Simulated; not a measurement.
# Ag(100) / 1 layer Fe(100) / Ag(100): resistance against film thickness, part 3 of 3

Aim: what a thin film of another metal adds to the resistance, first Ag(100) / 1 layer Fe(100) / Ag(100).

unnamed code; plane-wave DFT, LDA, PAW files, collinear spin; ballistic transport by layer matching (Landauer), zero bias; PAW set soft_1 (the session's first sound run).

So far. Step 6 (With 9 layers, k-mesh 13×13×1, film layers 9): The conductance of the junction is 4.4e14 S/m², 4.4 % under the 4.6e14 S/m² of the last finished run, within the error estimates, leads' steps apart, of 5.8 and 7 %.

## (7) All levels side by side

Times are for 4 threads of AMD EPYC 9B45 (Zen 5), shared host. The series side by side:

```
no.  film layers  area resistance that the stack adds (contact term taken off, spin by spin) (fΩ m²)  conductance of the junction (S/m²)     time  memory (GiB)
  1            1                                                                             0.06993                             6.72e14  1.7 min           1.6
  2            3                                                                              0.2096                             5.54e14     68 s           2.1
  3            5                                                                              0.2927                             4.92e14     68 s           1.9
  4            7                                                                              0.3316                             4.57e14     90 s           2.2
  5            9                                                                              0.3630                             4.37e14  1.9 min           2.7
```

## (8) With 3 layers

A repeat with a changed input, to see how far the result depends on it.

This step: plane-wave DFT, LDA, PAW files, collinear spin; ballistic transport by layer matching (Landauer), zero bias; changed: output.transmission.temperature = 600.0; PAW set soft_1.

System of this step: Ag(100) / 3 layers Fe(100) / Ag(100). The cell holds 12 atoms: 9 Ag and 3 Fe. Its edges and angles: a = 2.889 Å, b = 2.889 Å, c = 22.620 Å, α = 90.0°, β = 90.0°, γ = 90.0°. It derives from Ag and Fe. Regions: lead, 9 atoms (9 Ag); films, 3 atoms (3 Fe). The structure is stacked along c, and the current runs across the ab planes.

input.yaml

```yaml
crystal:
  lattice:
    - [2.8893797293, 0.0, 0.0]
    - [0.0, 2.8893797293, 0.0]
    - [0.0, 0.0, 22.6198239456]
  atoms:
    - { symbol: Ag, position: [0.0, 0.0, 0.0451617131] }
    - { symbol: Ag, position: [0.5, 0.5, 0.1354851394] }
    - { symbol: Ag, position: [0.0, 0.0, 0.2258085656] }
    - { symbol: Ag, position: [0.5, 0.5, 0.3161319919] }
    - { symbol: Fe, position: [0.0, 0.0, 0.3924752323], spin: 3.0 }
    - { symbol: Fe, position: [0.5, 0.5, 0.4548382869], spin: 3.0 }
    - { symbol: Fe, position: [0.0, 0.0, 0.5172013414], spin: 3.0 }
    - { symbol: Ag, position: [0.5, 0.5, 0.5935445819] }
    - { symbol: Ag, position: [0.0, 0.0, 0.6838680081] }
    - { symbol: Ag, position: [0.5, 0.5, 0.7741914344] }
    - { symbol: Ag, position: [0.0, 0.0, 0.8645148606] }
    - { symbol: Ag, position: [0.5, 0.5, 0.9548382869] }
magnetization:
  spin_polarized: true
kpoints:
  mp_grid: { grid: [13, 13, 2] }
hamiltonian:
  xc: lda
  pseudopotentials: { kind: paw, paw: { folder: soft_1 }, xc_functional: pbe }
scf:
  occupations: { method: fermi_dirac, width: 0.1 }
output:
  transmission:
    leads: [[0, 1]]
    kmesh: [26, 26]
    e_range: [-0.27, 0.27]
    de: 0.036
    temperature: 600.0
  write_potential: true
  write_density: true
  volumetric_format: npy
```

On the command line:

```bash
$ dft run input.yaml --threads 4 --pin off --max-ram 8192MiB --backend cpu --events-out ev --progress --plain --runs-dir out
```

Numbers of over 12 decimals in the logs are rounded to 6 here.

Output:

```text
[...]
Crystal: 12 atoms, lattice volume = 188.842 Å³
Basis set: ecut = 420 eV, 3679 PW (Γ)
Bands: 137, of which v1, the nominal top of the filled ones, is band 110 counted from 1 (109 counted from 0)
Symmetry: 16 space group operations
[...]
k-points: 56 of 338
[...]
Starting moments: Σ|m| = 9 μB on 3 of 12 sites
[...]
SCF iter   1: F=—  HF=-80385.906869 eV  |F-HF|=—  |Δ(HF+E_count)|=         —  Δρ=6.03e-2 (↑5.16e-2 ↓6.03e-2)  dr2=1.29e2  dr2_m=7.54e-1  M=7.087 μB ∫|m|=7.236 μB  β_m=0.30  ethr=3.10e-3  ⟨swp⟩=4.5  Hψ=46457  notcnv=0  defer=429
[...]
SCF iter  18: F=-80382.088741 eV  HF=-80382.088741 eV  |F-HF|=8.97e-8  |Δ(HF+E_count)|=   2.53e-9  Δρ=4.22e-6 (↑1.19e-6 ↓4.22e-6)  dr2=9.37e-8  dr2_m=4.32e-9  M=7.826 μB ∫|m|=8.099 μB  ethr=4.36e-11  ⟨swp⟩=8.5  Hψ=60439  notcnv=0
SCF 1 converged in 18 iterations: F = -80382.088741 eV  dr2 = 9.37e-8
[...]
transmission: 609 of 6090 steps passed
transmission: 1218 of 6090 steps passed
[...]
transmission: 6090 of 6090 steps passed
SCF converged after 18 iterations
Magnetization: 7.8263 μB (113.4131 up, 105.5869 down)
Absolute magnetization: 8.1034 μB (∫|ρ↑−ρ↓|, with the PAW one-centre terms)
[...]
Per-site moments (μB) at R_I (Å): [(0.00136146, 1.191869), (0.00101864, 1.191869), (-0.00238003, 1.191869), (0.045372, 1.103493), (2.648084, 1.024144), (2.377511, 1.024144), (2.648084, 1.024144), (0.045372, 1.103493), (-0.00238003, 1.191869), (0.00101864, 1.191869), (0.00136146, 1.191869), (0.00144961, 1.191869)]
Free energy (F): -80382.088741 eV
[...]
Internal energy: -80381.885288 eV  (E = F + TS)
E sigma→0 (E₀):  -80381.987014 eV
Entropy (-TS):   -0.203453 eV (-16.954 meV/atom)
Fermi energy:    17.036263 eV
[...]
--- Band table (eV; the first three rows and the last of 112) ---
  k-point 0 ↑: bands = [... 106 lower, 14.8293, 15.0763, 15.0763, 15.2515, 15.4196, 15.5283, 15.9208, 16.1666, ... 23 higher]
  k-point 1 ↑: bands = [... 106 lower, 14.8293, 15.0765, 15.0765, 15.2240, 15.4196, 15.5283, 15.8054, 16.2657, ... 23 higher]
  k-point 2 ↑: bands = [... 106 lower, 14.7846, 14.9099, 15.1364, 15.4504, 15.5025, 15.5120, 16.0651, 16.2140, ... 23 higher]
  k-point 55 ↓: bands = [... 106 lower, 18.5344, 18.5732, 18.6056, 18.6788, 18.9278, 19.0644, 19.7181, 20.1771, ... 23 higher]
--- Transmission ---
  basis      : 69 plane waves across, 29 finite elements along
  points     : 105, standing for a mesh of 26 x 26
[...]
channels       : 9.245562e-1 up, 9.245562e-1 down
    conductance    : none, the energies end too early or step too widely for 600 K: set another output.transmission.e_range or a lower de, or, where they end at an eighth of basis.ecutwfc, a higher one
    slowest decay  : 0.0354 /Å at (0.5000, 0.2308)
  junction   : crystal 0 to crystal 0, -0.70 to 19.88 Å
    transmission   : 8.456239e-1 up, 3.726202e-1 down
[...]
```

The job ended after 65 s (4 threads of AMD EPYC 9B45 (Zen 5), shared host; peak memory 2.1 GiB).

Numbers from this step:

```
free energy                  : -80382.0887 eV
energy at zero smearing      : -80381.9870 eV
Fermi energy                 : 17.04 eV
magnetization                : 7.826 μB
absolute magnetization       : 8.103 μB
step of the lead's potential : 5 meV
```

Per spin. Transmission, zone mean against energy, zero at the Fermi level:

```
energy (eV)   T up  T down
     -0.270  0.779   0.274
     -0.234  0.798   0.282
     -0.198  0.811   0.283
     -0.162  0.822   0.268
     -0.126  0.830   0.278
     -0.090  0.835   0.279
     -0.054  0.838   0.321
     -0.018  0.842   0.363
      0.018  0.846   0.373
      0.054  0.856   0.345
      0.090  0.856   0.329
      0.126  0.851   0.319
      0.162  0.866   0.313
      0.198  0.859   0.313
      0.234  0.867   0.284
      0.270  0.870   0.253
```

With these settings the solved energies don't cover or resolve the Fermi function, so the program prints no conductance.

## (9) What came out

| Quantity | Value |
| --- | --- |
| area resistance, 1 layer | 0.0699 fΩ m² |
| area resistance, 3 layers | 0.210 fΩ m² |
| area resistance, 5 layers | 0.293 fΩ m² |
| area resistance, 7 layers | 0.332 fΩ m² |
| area resistance, 9 layers | 0.363 fΩ m² |

The stack adds 0.070 fΩ m² with 1 layer and 0.36 fΩ m² with 9. From 3 to 9 layers it grows by 73 %, though no single step exceeds the two runs' error estimates together; nothing scatters inside a perfect film, so this is no ohmic growth. Atoms sit on ideal sites and aren't relaxed. One magnetic start was tried, and the two spins conduct in parallel without mixing. Fe(100) is stretched by 0.80 % in plane to fit Ag(100).

[Logs are printed without paths, hosts, clocks, repeated set-up lines and the standing remarks that a program may print on its own settings, such as how far it seeks lower states.]

[Hosts, paths, dates, database ids (printed as entryN), source tags and the programs' standing remarks are cut or masked in the printed files.]
